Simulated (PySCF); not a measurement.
Gas-phase reaction: 2 Si₂H₆ + 3 C₂H₆ + 2 C₃H₃ (propargyl) ⇌ 4 (CH₃)₃Si

Energies from PySCF, thermal terms from the rigid-rotor harmonic-oscillator model, ideal gas at 1 bar. † marks an energy on the PBE0/def2-TZVP geometry and frequencies. CCSD(T) freezes the core. Open shells (unrestricted): C₃H₃ (propargyl) (multiplicity 2), (CH₃)₃Si (multiplicity 2); the rest are closed-shell singlets. B3LYP is the form with VWN-RPA correlation. (CH₃)₃Si: computed as isolated molecules; such fragments, hydroxides, amides, oligomers or adducts are transient or little studied in the gas. CCSD(T) isn't extrapolated to the basis-set limit. The harmonic model lacks anharmonicity and excited electronic states, which grow with temperature; levels with a mode under 35 cm⁻¹ are left out. Internal rotation in Si₂H₆, C₂H₆, (CH₃)₃Si is treated as a harmonic vibration of one conformer, which makes the entropy rough. Warning, large T1 diagnostic: C₃H₃ (propargyl) (CCSD(T)/def2-SVP†). Warning, spin contamination: C₃H₃ (propargyl) (CCSD(T)/def2-SVP†).

ΔH° and ΔS° at 298 K: B3LYP/def2-TZVP† -400 kJ, -389 J/K; BLYP/def2-TZVP† -347 kJ, -389 J/K; CCSD(T)/def2-SVP† -400 kJ, -389 J/K.

Q: With the heat capacities included, give log10 K (1 bar) at 600, 800, 1400, 1800, 2500 K from B3LYP/def2-TZVP†, BLYP/def2-TZVP†, CCSD(T)/def2-SVP†.

A: 
```
T (K)  B3LYP/def2-TZVP†  BLYP/def2-TZVP†  CCSD(T)/def2-SVP†
-----  ----------------  ---------------  -----------------
600                14.7             10.1               14.7
800                 6.2              2.7                6.2
1400               -4.5             -6.4               -4.5
1800               -7.5             -9.0               -7.5
2500              -10.3            -11.4              -10.3
```
